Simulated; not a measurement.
DFT, PBE, plane waves, the program's default PAW files: Ba2LiOsO6 (from the phase in space group 225, mp-10584) (LiO6Ba2Os), 10 atoms, spin-polarised from a ferromagnetic start (2 μB on Os), ending non-magnetic. Basis and mesh were picked for this test and aren't claimed converged.

```yaml
cell: 5.80, 5.80, 5.80 Å; 60, 60, 60°
task: single point
k mesh: 4×4×4
hamiltonian.xc: pbe
kind_of_files: paw
scf.occupations.method: fermi_dirac
scf.occupations.width: 0.05 eV
output.forces: true
magnetization.spin_polarized: true
binding of workers (--pin): off
k-point pools (--kpoint-pools): 1
memory maximum (--max-ram): 8GiB
accuracy: medium (default)
basis.precision: auto (default)
basis.xc_grid: 2 (default)
scf.eigensolver.kind: auto (default)
scf.convergence.dr2_threshold: 1e-07 (default)
scf.lower_state_search: light (default)
k-points after symmetry (for each spin): 8
bands_at_the_start: 49
electrons: 75
plane waves at Γ: 2733
cutoff (eV): 420
FFT grid: 40×40×40
symmetry_operations: 48
```

One run each.

All on 4 threads. Base settings, kept where nothing else is said: scf.mixing.algorithm = auto (default), scf.mixing.preconditioner = auto (default), scf.algorithm = auto (default) (scf.mixing.beta, scf.mixing.ndim, scf.mixing.q_tf, scf.mixing.beta_mag not set). The settings tried:
- scf.mixing.algorithm = broyden
- scf.mixing.algorithm = anderson, scf.mixing.ndim = 4
- scf.mixing.algorithm = broyden, scf.mixing.beta = 1
- scf.mixing.preconditioner = resta
- scf.mixing.algorithm = broyden, scf.mixing.beta = 0.3
- scf.mixing.algorithm = broyden, scf.mixing.beta = 0.1
- scf.mixing.preconditioner = none
- scf.mixing.algorithm = anderson
- scf.mixing.preconditioner = ldos
- scf.mixing.algorithm = broyden, scf.mixing.preconditioner = none
- scf.mixing.preconditioner = local_kerker
- scf.algorithm = direct_min
- scf.mixing.algorithm = broyden, scf.mixing.preconditioner = kerker, scf.mixing.q_tf = 1.5 1/Å
- scf.mixing.algorithm = anderson, scf.mixing.ndim = 16
- scf.mixing.algorithm = anderson, scf.mixing.ndim = 1
- scf.mixing.preconditioner = kerker
- scf.mixing.algorithm = broyden, scf.mixing.beta_mag = 2
- scf.mixing.preconditioner = kerker_dos
- scf.mixing.algorithm = msr1
- scf.mixing.algorithm = broyden, scf.mixing.beta = 0.7
- the base settings
- scf.mixing.algorithm = broyden, scf.mixing.beta_mag = 0.3
- scf.mixing.algorithm = broyden, scf.mixing.preconditioner = kerker, scf.mixing.q_tf = 0.5 1/Å
- scf.mixing.ndim = 4
- scf.mixing.algorithm = broyden, scf.mixing.preconditioner = kerker
- scf.mixing.ndim = 16

**Question.** Name the extremes by SCF iterations (all cycles of the run, searches included): fewest, most, and any that don't converge.

**Answer.** Fewest SCF iterations (all cycles of the run, searches included), with those close behind: scf.algorithm = direct_min (14); scf.mixing.preconditioner = ldos (16); the base settings (17); scf.mixing.preconditioner = kerker (17); scf.mixing.ndim = 4 (17). Most among those that reach the base run's result: scf.mixing.algorithm = anderson, scf.mixing.ndim = 1 (60). All converged.

```tsv
setting	SCF iterations (all cycles of the run, searches included)	applications of H to a band	end
scf.algorithm = direct_min	14	150414	converged
scf.mixing.preconditioner = ldos	16	32188	converged
the base settings	17	32325	converged
scf.mixing.preconditioner = kerker	17	32325	converged
scf.mixing.ndim = 4	17	31808	converged
scf.mixing.preconditioner = local_kerker	18	33725	converged
scf.mixing.preconditioner = kerker_dos	18	34012	converged
scf.mixing.ndim = 16	18	34044	converged
scf.mixing.preconditioner = none	19	38202	converged
scf.mixing.preconditioner = resta	19	38202	converged
scf.mixing.algorithm = msr1	20	40037	converged
scf.mixing.algorithm = broyden, scf.mixing.beta = 1	21	42669	converged
scf.mixing.algorithm = broyden, scf.mixing.preconditioner = kerker, scf.mixing.q_tf = 0.5 1/Å	22	39129	converged
scf.mixing.algorithm = broyden, scf.mixing.preconditioner = kerker, scf.mixing.q_tf = 1.5 1/Å	22	37226	converged
scf.mixing.algorithm = broyden, scf.mixing.beta = 0.7	27	55644	converged
scf.mixing.algorithm = broyden, scf.mixing.beta_mag = 0.3	28	54377	converged
scf.mixing.algorithm = broyden	29	56590	converged
scf.mixing.algorithm = broyden, scf.mixing.preconditioner = kerker	29	56590	converged
scf.mixing.algorithm = broyden, scf.mixing.beta = 0.3	29	56590	converged
scf.mixing.algorithm = broyden, scf.mixing.beta_mag = 2	29	49862	converged
scf.mixing.algorithm = broyden, scf.mixing.preconditioner = none	33	66987	converged
scf.mixing.algorithm = anderson, scf.mixing.ndim = 4	35	57463	converged
scf.mixing.algorithm = broyden, scf.mixing.beta = 0.1	37	58105	converged
scf.mixing.algorithm = anderson	42	82731	converged
scf.mixing.algorithm = anderson, scf.mixing.ndim = 16	50	104110	converged
scf.mixing.algorithm = anderson, scf.mixing.ndim = 1	60	56216	converged
```

An iteration's cost differs between solvers, so these counts don't give the time.

Keys are those of the program.
